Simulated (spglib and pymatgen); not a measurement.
Space group P-1 (No. 2); a = 7.044 Å, b = 7.301 Å, c = 7.309 Å, α = 70.42°, β = 84.94°, γ = 83.26°

```
atom  site  symmetry       x       y       z
----  ----  --------  ------  ------  ------
La      2i         1  0.1569  0.2589  0.1523
La      2i         1  0.6235  0.2730  0.4096
W       2i         1  0.1572  0.2032  0.6452
W       2i         1  0.2772  0.7302  0.0606
O       2i         1  0.3471  0.3508  0.6459
O       2i         1  0.0136  0.2753  0.8476
O       2i         1  0.5079  0.2303  0.0964
O       2i         1  0.3404  0.5095  0.2554
O       2i         1  0.2723  0.9148  0.1793
O       2i         1  0.8121  0.4185  0.0899
O       2i         1  0.0229  0.7062  0.5351
O       2i         1  0.8561  0.0563  0.1986
O       2i         1  0.3184  0.0961  0.4713
```

Problem. List all atoms of the conventional cell.

Solution. 26 atoms, in fractional coordinates:

| atom | x | y | z |
|---|---|---|---|
| La | 0.1569 | 0.2589 | 0.1523 |
| La | 0.8431 | 0.7411 | 0.8477 |
| La | 0.3765 | 0.7270 | 0.5904 |
| La | 0.6235 | 0.2730 | 0.4096 |
| W | 0.1572 | 0.2032 | 0.6452 |
| W | 0.8428 | 0.7968 | 0.3548 |
| W | 0.2772 | 0.7302 | 0.0606 |
| W | 0.7228 | 0.2698 | 0.9394 |
| O | 0.3471 | 0.3508 | 0.6459 |
| O | 0.6529 | 0.6492 | 0.3541 |
| O | 0.0136 | 0.2753 | 0.8476 |
| O | 0.9864 | 0.7247 | 0.1524 |
| O | 0.4921 | 0.7697 | 0.9036 |
| O | 0.5079 | 0.2303 | 0.0964 |
| O | 0.3404 | 0.5095 | 0.2554 |
| O | 0.6596 | 0.4905 | 0.7446 |
| O | 0.2723 | 0.9148 | 0.1793 |
| O | 0.7277 | 0.0852 | 0.8207 |
| O | 0.1879 | 0.5815 | 0.9101 |
| O | 0.8121 | 0.4185 | 0.0899 |
| O | 0.0229 | 0.7062 | 0.5351 |
| O | 0.9771 | 0.2938 | 0.4649 |
| O | 0.1439 | 0.9437 | 0.8014 |
| O | 0.8561 | 0.0563 | 0.1986 |
| O | 0.3184 | 0.0961 | 0.4713 |
| O | 0.6816 | 0.9039 | 0.5287 |

Coordinates from mp-30162 of the Materials Project (computed, not measured). By spglib and pymatgen, symprec 0.01 Å.
